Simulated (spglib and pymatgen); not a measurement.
Space group Pm-3n (No. 223); a = 4.890 Å, b = 4.890 Å, c = 4.890 Å, α = 90.00°, β = 90.00°, γ = 90.00°

```tsv
atom	site	symmetry	x	y	z
Si	2a	m-3.	0.0000	0.0000	0.0000
Mo	6c	-4m.2	0.0000	0.5000	0.2500
```

In the conventional cell, repeated periodically, the Mo atom at (0.0000, 0.5000, 0.2500) of the first cell is replaced by Sc; no atom relaxes.

### Question
What space group results, and how do the sites split?

### Answer
Tetragonal, point group -42m (order 8, from 48), Pearson symbol tP8. Geometry alone; nothing is said of energy. Sites in one of the equivalent settings:

Space group P-4m2 (No. 115); a = b = c = 4.8897 Å, α = β = γ = 90.00°

| atom | site | symmetry | x | y | z |
|---|---|---|---|---|---|
| Si | 2g | 2mm. | 0.0000 | 0.5000 | 0.2500 |
| Sc | 1b | -4m2 | 0.5000 | 0.5000 | 0.0000 |
| Mo | 1c | -4m2 | 0.5000 | 0.5000 | 0.5000 |
| Mo | 4j | .m. | 0.2500 | 0.0000 | 0.2500 |

The structure is the DFT-relaxed one (GGA, GGA+U or r2SCAN) of Materials Project entry mp-1275. Worked out with spglib and pymatgen to 0.01 Å.
